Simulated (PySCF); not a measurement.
Gas-phase reaction: SnF3 + H + SnH3F ⇌ 2 SnH2F2

Method: PySCF energies plus ideal-gas RRHO corrections (1 bar). † marks an energy on the PBE0/def2-TZVP geometry and frequencies. MP2 and CCSD(T) freeze the core. Open shells (unrestricted): SnF3 (multiplicity 2), H (multiplicity 2); the rest are closed-shell singlets. Sn: scalar-relativistic def2 core potential, no spin-orbit coupling. SnF3, SnH3F, SnH2F2: computed as isolated molecules; such fragments, hydroxides, amides, oligomers or adducts are transient or little studied in the gas. MP2 isn't extrapolated to the basis-set limit; its ΔH°(298 K) is -298.4 kJ in def2-SVP and -310.7 kJ in def2-TZVPP. CCSD(T) isn't extrapolated to the basis-set limit; its ΔH°(298 K) is -311.8 kJ in def2-SVP and -322.1 kJ in def2-TZVPP. The harmonic model lacks anharmonicity and excited electronic states, which grow with temperature; levels with a mode under 35 cm⁻¹ are left out.

ΔH° and ΔS° at 298 K: CCSD(T)/def2-SVP† -312 kJ, -111 J/K; M06-2X/def2-TZVP† -307 kJ, -111 J/K; MP2/def2-TZVPP† -311 kJ, -111 J/K; PBE0/def2-QZVP† -300 kJ, -111 J/K.

With the heat capacities included, give log10 K (1 bar) at 500, 600, 1200, 2000, 2500 K from CCSD(T)/def2-SVP†, M06-2X/def2-TZVP†, MP2/def2-TZVPP†, PBE0/def2-QZVP†.


```tsv
T (K)	CCSD(T)/def2-SVP†	M06-2X/def2-TZVP†	MP2/def2-TZVPP†	PBE0/def2-QZVP†
500	26.7	26.2	26.6	25.5
600	21.2	20.8	21.1	20.3
1200	7.5	7.3	7.5	7.0
2000	2.0	1.9	2.0	1.7
2500	0.4	0.3	0.4	0.2
```
